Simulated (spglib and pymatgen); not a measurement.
Space group I4/mmm (No. 139); a = b = 4.081 Å, c = 10.958 Å, α = β = γ = 90.00°

```
atom  site  symmetry       x       y       z
----  ----  --------  ------  ------  ------
La      2a     4/mmm  0.0000  0.0000  0.0000
Fe      4d      -4m2  0.0000  0.5000  0.2500
Ge      4e       4mm  0.0000  0.0000  0.3790
```

Q: Which lines does a powder of this crystal give with Cu Kα radiation (λ = 1.54184 Å)?

A: Simulated powder pattern, Cu Kα, λ = 1.54184 Å (kinematic, ideal powder, no thermal factors, no anomalous dispersion; the 30 strongest lines at most, above 1 %, up to 2θ = 90°):

```json
[
 {"2θ (°)": "23.26", "d (Å)": "3.825", "I/Imax (%)": "2.4", "hkl": "(101)"},
 {"2θ (°)": "30.99", "d (Å)": "2.886", "I/Imax (%)": "28", "hkl": "(110)"},
 {"2θ (°)": "32.69", "d (Å)": "2.739", "I/Imax (%)": "4.7", "hkl": "(004)"},
 {"2θ (°)": "32.91", "d (Å)": "2.722", "I/Imax (%)": "95", "hkl": "(103)"},
 {"2θ (°)": "35.15", "d (Å)": "2.553", "I/Imax (%)": "100", "hkl": "(112)"},
 {"2θ (°)": "44.39", "d (Å)": "2.041", "I/Imax (%)": "62", "hkl": "(200)"},
 {"2θ (°)": "45.66", "d (Å)": "1.987", "I/Imax (%)": "13", "hkl": "(114)"},
 {"2θ (°)": "47.07", "d (Å)": "1.931", "I/Imax (%)": "41", "hkl": "(105)"},
 {"2θ (°)": "56.21", "d (Å)": "1.636", "I/Imax (%)": "3.6", "hkl": "(204)"},
 {"2θ (°)": "56.35", "d (Å)": "1.633", "I/Imax (%)": "40", "hkl": "(213)"},
 {"2θ (°)": "59.94", "d (Å)": "1.543", "I/Imax (%)": "16", "hkl": "(116)"},
 {"2θ (°)": "64.59", "d (Å)": "1.443", "I/Imax (%)": "19", "hkl": "(220)"},
 {"2θ (°)": "66.69", "d (Å)": "1.402", "I/Imax (%)": "29", "hkl": "(215)"},
 {"2θ (°)": "68.50", "d (Å)": "1.370", "I/Imax (%)": "7.9", "hkl": "(008)"},
 {"2θ (°)": "73.36", "d (Å)": "1.291", "I/Imax (%)": "5.2", "hkl": "(310)"},
 {"2θ (°)": "74.29", "d (Å)": "1.277", "I/Imax (%)": "1.5", "hkl": "(224)"},
 {"2θ (°)": "74.42", "d (Å)": "1.275", "I/Imax (%)": "8.8", "hkl": "(303)"},
 {"2θ (°)": "75.71", "d (Å)": "1.256", "I/Imax (%)": "20", "hkl": "(312)"},
 {"2θ (°)": "77.07", "d (Å)": "1.237", "I/Imax (%)": "4.4", "hkl": "(118)"},
 {"2θ (°)": "82.65", "d (Å)": "1.168", "I/Imax (%)": "3.5", "hkl": "(314)"},
 {"2θ (°)": "83.67", "d (Å)": "1.156", "I/Imax (%)": "7.7", "hkl": "(305)"},
 {"2θ (°)": "85.35", "d (Å)": "1.137", "I/Imax (%)": "17", "hkl": "(208)"}
]
```

Coordinates from mp-20527 of the Materials Project (computed, not measured). (spglib and pymatgen; tolerance 0.01 Å.)
